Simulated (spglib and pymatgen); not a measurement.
Space group F-43m (No. 216); a = 6.8693 Å, b = 6.8693 Å, c = 6.8693 Å, α = 90.00°, β = 90.00°, γ = 90.00°

```
atom  site  symmetry       x       y       z
----  ----  --------  ------  ------  ------
Er      4d      -43m  0.7500  0.7500  0.7500
Ni     16e       .3m  0.1257  0.1257  0.1257
Au      4b      -43m  0.5000  0.5000  0.5000
```

In the conventional cell, repeated periodically, the Au atom at (0.5000, 0.5000, 0.5000) of the first cell is removed; no atom relaxes.

Question: Which space group has the crystal after this change?

Answer: Cubic, point group -43m (order 24, from 24), Pearson symbol cP23. Geometry alone; nothing is said of energy. Sites in one of the equivalent settings:

Space group P-43m (No. 215); a = b = c = 6.8693 Å, α = β = γ = 90.00°

```json
[
 {"atom": "Er", "site": "4e", "symmetry": ".3m", "x": "0.7500", "y": "0.7500", "z": "0.7500"},
 {"atom": "Ni", "site": "12i", "symmetry": "..m", "x": "0.1257", "y": "0.3743", "z": "0.3743"},
 {"atom": "Ni", "site": "4e", "symmetry": ".3m", "x": "0.1257", "y": "0.1257", "z": "0.1257"},
 {"atom": "Au", "site": "3d", "symmetry": "-42.m", "x": "0.0000", "y": "0.0000", "z": "0.5000"}
]
```

The structure is the DFT-relaxed one (GGA, GGA+U or r2SCAN) of Materials Project entry mp-1025001. Analysis: spglib and pymatgen, 0.01 Å.
